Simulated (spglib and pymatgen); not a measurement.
Na$_{6}$ZnSn$_{2}$ in C2/m

Space group C2/m (No. 12); a = 10.0049 Å, b = 5.4433 Å, c = 9.3071 Å, α = 90.00°, β = 98.31°, γ = 90.00°

```json
[
 {"atom": "Na", "site": "4i", "symmetry": "m", "x": "0.4716", "y": "0.0000", "z": "0.2744"},
 {"atom": "Na", "site": "4i", "symmetry": "m", "x": "0.1740", "y": "0.0000", "z": "0.5919"},
 {"atom": "Na", "site": "4i", "symmetry": "m", "x": "0.2068", "y": "0.5000", "z": "0.0687"},
 {"atom": "Zn", "site": "2a", "symmetry": "2/m", "x": "0.0000", "y": "0.0000", "z": "0.0000"},
 {"atom": "Sn", "site": "4i", "symmetry": "m", "x": "0.1463", "y": "0.0000", "z": "0.2498"}
]
```

List all atoms of the conventional cell.

18 atoms, in fractional coordinates:

| atom | x | y | z |
|---|---|---|---|
| Na | 0.0284 | 0.5000 | 0.7256 |
| Na | 0.4716 | 0.0000 | 0.2744 |
| Na | 0.5284 | 0.0000 | 0.7256 |
| Na | 0.9716 | 0.5000 | 0.2744 |
| Na | 0.1740 | 0.0000 | 0.5919 |
| Na | 0.3260 | 0.5000 | 0.4081 |
| Na | 0.6740 | 0.5000 | 0.5919 |
| Na | 0.8260 | 0.0000 | 0.4081 |
| Na | 0.2068 | 0.5000 | 0.0687 |
| Na | 0.2932 | 0.0000 | 0.9313 |
| Na | 0.7068 | 0.0000 | 0.0687 |
| Na | 0.7932 | 0.5000 | 0.9313 |
| Zn | 0.0000 | 0.0000 | 0.0000 |
| Zn | 0.5000 | 0.5000 | 0.0000 |
| Sn | 0.1463 | 0.0000 | 0.2498 |
| Sn | 0.3537 | 0.5000 | 0.7502 |
| Sn | 0.6463 | 0.5000 | 0.2498 |
| Sn | 0.8537 | 0.0000 | 0.7502 |

The structure is the DFT-relaxed one (GGA, GGA+U or r2SCAN) of Materials Project entry mp-568866. By spglib and pymatgen, symprec 0.01 Å.
